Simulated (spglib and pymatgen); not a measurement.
TmAlGe: a form to analyse

This cell was written in a non-standard basis with a shifted origin.

```xyz
6
Lattice="3.9963 0.0000 0.0000 1.9981 5.1399 0.0000 0.0000 -10.2797 5.6802" Properties=species:S:1:pos:R:3 pbc="T T T"
Al     1.9858    -5.3343     3.1912
Al     3.9840    -0.1944     0.3511
Ge     3.9840    -4.2353     4.6113
Ge     1.9858    -1.2934     1.7712
Tm     1.9858     1.7600     1.7712
Tm     3.9840    -7.2888     4.6113
```

Question: Determine the space group and list the independent atoms.

Answer: Orthorhombic, point group mmm, Pearson symbol oS12; the primitive cell holds 6 atoms. Sites, in one of the equivalent choices of origin:

Space group Cmcm (No. 63); a = 3.9963 Å, b = 10.2797 Å, c = 5.6802 Å, α = β = γ = 90.00°

```
atom  site  symmetry       x       y       z
----  ----  --------  ------  ------  ------
Tm      4c       m2m  0.0000  0.6901  0.2500
Al      4a     2/m..  0.0000  0.0000  0.0000
Ge      4c       m2m  0.0000  0.3931  0.2500
```

Structure: Materials Project mp-1072024, relaxed with DFT. Analysis: spglib and pymatgen, 0.01 Å.
